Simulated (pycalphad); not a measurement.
# Freezing of Zr-V alloys with rising V

All values are pycalphad results on the COST 507 light-alloy database (1999) (1 atm), not direct measurements. These are 1990s assessments: newer ones move some temperatures and phases. Phase fractions are per mole of atoms.

Scheil-Gulliver runs (no diffusion in the solid, steps of 4 K) beside full equilibrium.

| alloy | liquidus (°C) | Scheil, half solid (°C) | Scheil, 80 % solid (°C) | Scheil, invariant end (°C) | liquid left at that end | equilibrium solidus (°C) |
|---|---|---|---|---|---|---|
| Zr-22.15V (at.%) | ? | ? | at the invariant end | 1237 | ? | 1237 |
| Zr-66.45V (at.%) | 1534 | 1244 | at the invariant end | 1237 | 0.48 | 1237 |
| Zr-88.6V (at.%) | 1773 | 1682 | 1376 | 1237 | 0.13 | 1280 |

**Question.** What belongs in the gaps?

**Answer.** 
- Zr-22.15V (at.%), liquidus (°C): 1582
- Zr-22.15V (at.%), Scheil, half solid (°C): 1405
- Zr-22.15V (at.%), liquid left at that end: 0.34
